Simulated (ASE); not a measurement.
**MgZnS₂ at 550 K**

System: MgZnS2 (P-4m2; database structure, perhaps hypothetical), cell Mg18Zn18S36, with the crystal as the starting point [in the run: it stayed crystalline; mean temperature 565 K (target 550 K); density 2.92 g/cm³, volume +4 % from the start crystal's].

Computed with the machine-learned potential CHGNet 0.3.0 run with ASE.

| Item | Result |
|---|---|
| number of atoms | 72 |
| time step | 2.0 fs; target pressure 0 GPa |
| sampled time | 2.6 ps (NVE); in preparation the cell's angles were held |

| Property | Result |
|---|---|
| mean temperature | 565 ± 1 K |
| mean pressure | -0.03 ± 0.02 GPa |
| volume per atom | 21.9 Å³ |
| density | 2.92 g/cm³ |
| first peak of g(Mg-Mg) | 3.98 Å, height 3.3 |
| first peak of g(Mg-S) | 2.45 Å, height 8.2 |
| first minimum of g(Mg-S) | near 3.3 Å (within a stretch where g is nil) |
| first peak of g(Mg-Zn) | 3.95 Å, height 7.1 |
| first peak of g(S-S) | 3.96 Å, height 5.4 |
| first peak of g(S-Zn) | 2.37 Å, height 8.6 |
| first minimum of g(S-Zn) | near 3.5 Å (within a stretch where g is nil) |
| first peak of g(Zn-Zn) | 3.94 Å, height 3.7 |
| coordination of Mg (bonds up to Mg-S 3.30 Å) | 4.00 (4-fold 100 %) |
| coordination of S (bonds up to Mg-S 3.30, S-Zn 3.46 Å) | 4.00 (4-fold 100 %) |
| coordination of Zn (bonds up to S-Zn 3.46 Å) | 4.00 (4-fold 100 %) |
| S-Mg-S angle | mean 109°, spread 8°, most frequent near 106° |
| S-Zn-S angle | mean 109°, spread 8°, most frequent near 110° |
| Mg-S-Zn angle | mean 109°, spread 8°, most frequent near 110° |
| Zn-S-Zn angle | mean 111°, spread 7°, most frequent near 112° |
| state | no diffusion is seen within 2.6 ps, and the crystal keeps its order |

Preparation: settle: 700 steps of 2.0 fs, 550 K, Langevin with a Berendsen-type barostat every 10 steps; hold: 300 steps, 550 K, NVT (Langevin) at the mean cell. A crystal that survives a few picoseconds in a small periodic cell needn't be the stable phase at this temperature.

The run lasts picoseconds, in a cell of about a nanometre.

The run took very roughly 17 core-minutes.
